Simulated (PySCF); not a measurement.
Gas-phase reaction: 2 AlCH₃ + CH₄ → 2 AlH₃ + C₃H₄ (allene)

Energies from PySCF, thermal terms from the rigid-rotor harmonic-oscillator model, ideal gas at 1 bar. † marks an energy on the PBE0/def2-TZVP geometry and frequencies; other levels use their own. MP2 and CCSD(T) freeze the core. 6-31G* has spherical d functions here. All species are closed-shell singlets. B3LYP is the form with VWN-RPA correlation. AlCH₃, AlH₃: computed as isolated molecules; such fragments, hydroxides, amides, oligomers or adducts are transient or little studied in the gas. MP2 isn't extrapolated to the basis-set limit. CCSD(T) isn't extrapolated to the basis-set limit.

```json
[
 {"level": "B3LYP/6-31G*", "ΔH°(298 K), kJ": "156"},
 {"level": "BLYP/def2-TZVP†", "ΔH°(298 K), kJ": "134"},
 {"level": "CCSD(T)/def2-SVP†", "ΔH°(298 K), kJ": "156"},
 {"level": "CCSD(T)/def2-TZVPP†", "ΔH°(298 K), kJ": "?"},
 {"level": "HF/6-31G*", "ΔH°(298 K), kJ": "?"},
 {"level": "MP2/def2-SVP†", "ΔH°(298 K), kJ": "150"},
 {"level": "MP2/def2-TZVPP†", "ΔH°(298 K), kJ": "161"},
 {"level": "PBE0/def2-SVP†", "ΔH°(298 K), kJ": "166"},
 {"level": "PBE0/def2-TZVP", "ΔH°(298 K), kJ": "?"},
 {"level": "LDA/def2-TZVP†", "ΔH°(298 K), kJ": "180"},
 {"level": "ωB97M-V/def2-TZVP†", "ΔH°(298 K), kJ": "?"}
]
```

Task: What belongs in the gaps?

Result: 
- CCSD(T)/def2-TZVPP†, ΔH°(298 K), kJ: 165
- HF/6-31G*, ΔH°(298 K), kJ: 139
- PBE0/def2-TZVP, ΔH°(298 K), kJ: 170
- ωB97M-V/def2-TZVP†, ΔH°(298 K), kJ: 163
